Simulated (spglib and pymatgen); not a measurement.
Space group R3m, hexagonal axes (No. 160); a = b = 5.1819 Å, c = 8.6362 Å, α = β = 90.00°, γ = 120.00°

```csv
atom,site,symmetry,x,y,z
Ag,3a,3m,0.0000,0.0000,0.9980
N,3a,3m,0.0000,0.0000,0.5741
O,9b,.m,0.1918,0.3836,0.2431
```

The cell is strained by +3 % along [001]; perpendicular directions and fractional coordinates are kept.

Question: What space group results, and how do the sites split?

Answer: Trigonal, point group 3m (order 6, from 6), Pearson symbol hR5. Sites in one of the equivalent settings:

Space group R3m, hexagonal axes (No. 160); a = b = 5.1819 Å, c = 8.8953 Å, α = β = 90.00°, γ = 120.00°

```tsv
atom	site	symmetry	x	y	z
Ag	3a	3m	0.0000	0.0000	0.9980
N	3a	3m	0.0000	0.0000	0.5741
O	9b	.m	0.1918	0.3836	0.2431
```

Coordinates from mp-8196 of the Materials Project (computed, not measured). Analysis: spglib and pymatgen, 0.01 Å.
